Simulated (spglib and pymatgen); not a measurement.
**BaH₂CSNClO: a form to analyse**

An unreduced description of a crystal follows.

```
BaH2CSNClO
1.0
  -20.09279    -6.91684    -4.85839
   -1.85119     6.34935    -3.80937
    0.78285    -4.44540    -1.69087
Ba C Cl H N O S
4 4 4 8 4 4 4
Direct
  0.48470   0.42800   0.58474
  0.14988   0.26282   0.75438
  0.98470   0.90434   0.06108
  0.64988   0.73916   0.23072
  0.21168   0.63383   0.56359
  0.71168   0.24455   0.17431
  0.42290   0.92261   0.64115
  0.92290   0.53333   0.25187
  0.54621   0.86675   0.96198
  0.08837   0.82459   0.37766
  0.58837   0.30041   0.85348
  0.04621   0.34257   0.43780
  0.82403   0.93839   0.09345
  0.81055   0.45187   0.62041
  0.81055   0.45187   0.94511
  0.32403   0.71529   0.87035
  0.31055   0.22877   0.72201
  0.82403   0.93839   0.41815
  0.32403   0.71529   0.19505
  0.31055   0.22877   0.39731
  0.19480   0.45939   0.40603
  0.93978   0.70777   0.40943
  0.69480   0.45275   0.39939
  0.43978   0.71441   0.41607
  0.85133   0.94593   0.23604
  0.28325   0.22123   0.57942
  0.78325   0.51401   0.87220
  0.35133   0.65315   0.94326
  0.73613   0.95635   0.86166
  0.89845   0.29403   0.03702
  0.39845   0.21081   0.95380
  0.23613   0.87313   0.77844
```

Determine the space group and list the independent atoms.

Orthorhombic, point group mmm, Pearson symbol oP32; the primitive cell holds 32 atoms. Sites, in one of the equivalent choices of origin:

Space group Pnma (No. 62); a = 5.9177 Å, b = 4.8201 Å, c = 20.4185 Å, α = β = γ = 90.00°

```json
[
 {"atom": "Ba", "site": "4c", "symmetry": ".m.", "x": "0.2382", "y": "0.7500", "z": "0.0826"},
 {"atom": "H", "site": "8d", "symmetry": "1", "x": "0.1116", "y": "0.5877", "z": "0.2433"},
 {"atom": "C", "site": "4c", "symmetry": ".m.", "x": "0.3054", "y": "0.2500", "z": "0.3556"},
 {"atom": "S", "site": "4c", "symmetry": ".m.", "x": "0.0416", "y": "0.2500", "z": "0.3312"},
 {"atom": "N", "site": "4c", "symmetry": ".m.", "x": "0.4967", "y": "0.2500", "z": "0.3725"},
 {"atom": "Cl", "site": "4c", "symmetry": ".m.", "x": "0.2379", "y": "0.7500", "z": "0.4789"},
 {"atom": "O", "site": "4c", "symmetry": ".m.", "x": "0.1464", "y": "0.7500", "z": "0.2160"}
]
```

Coordinates from mp-643643 of the Materials Project (computed, not measured). Worked out with spglib and pymatgen to 0.01 Å.
